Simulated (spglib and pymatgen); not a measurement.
Space group I4/mmm (No. 139); a = 3.549 Å, b = 3.549 Å, c = 10.373 Å, α = 90.00°, β = 90.00°, γ = 90.00°

```
atom  site  symmetry       x       y       z
----  ----  --------  ------  ------  ------
Y       2b     4/mmm  0.0000  0.0000  0.5000
Ni      4d      -4m2  0.0000  0.5000  0.2500
B       4e       4mm  0.0000  0.0000  0.1439
C       2a     4/mmm  0.0000  0.0000  0.0000
```

Task: What layers does a cut along (101) meet, and what is the surface unit cell?

Result: Surface mesh 3.549 Å × 5.761 Å, angle 107.9°, area 19.45 Å². The stacking repeats (up to a lateral shift) every 3.358 Å. Layers (atoms within 0.1 Å grouped), per mesh:

```
layer  height (Å)  atoms  gap to next (Å)
-----  ----------  -----  ---------------
1            0.00     Ni             0.36
2            0.36      B             0.48
3            0.84      C             0.48
4            1.32      B             0.36
5            1.68     Ni             0.84
6            2.52      Y             0.84
```

The structure is the DFT-relaxed one (GGA, GGA+U or r2SCAN) of Materials Project entry mp-6576. Analysis: spglib and pymatgen, 0.01 Å.
